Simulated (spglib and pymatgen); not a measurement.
CsRb3 structure problem

A powder of CsRb3 is cubic.

Simulated powder pattern, Cu Kα1, λ = 1.54056 Å (kinematic, ideal powder, no thermal factors, no anomalous dispersion; the 18 strongest lines at most, above 1 %, up to 2θ = 90°):

```
2θ (°)  I/Imax (%)
------  ----------
13.10          2.5
15.14          1.3
21.47          100
25.23          1.6
30.55           21
37.64           47
43.74           15
49.23           21
54.29          5.2
59.05           24
63.58          2.4
67.94           12
72.17          6.7
76.31          5.7
80.37          5.0
84.38           14
```

Question: Assign Miller indices and find the cell.

Answer: Centring F, a = 11.697 Å, b = 11.697 Å, c = 11.697 Å, α = 90.00°, β = 90.00°, γ = 90.00°. Lines: 13.10° (111), 15.14° (200), 21.47° (220), 25.23° (311), 30.55° (400), 37.64° (422), 43.74° (440), 49.23° (620), 54.29° (444), 59.05° (642), 63.58° (800), 67.94° (822)+(660), 72.17° (840), 76.31° (664), 80.37° (844), 84.38° (862)+(10 2 0). The structure behind the pattern has space group Fm-3m (No. 225); the lines alone need not fix it.

The structure is the DFT-relaxed one (GGA, GGA+U or r2SCAN) of Materials Project entry mp-1185559. Worked out with spglib and pymatgen to 0.01 Å.
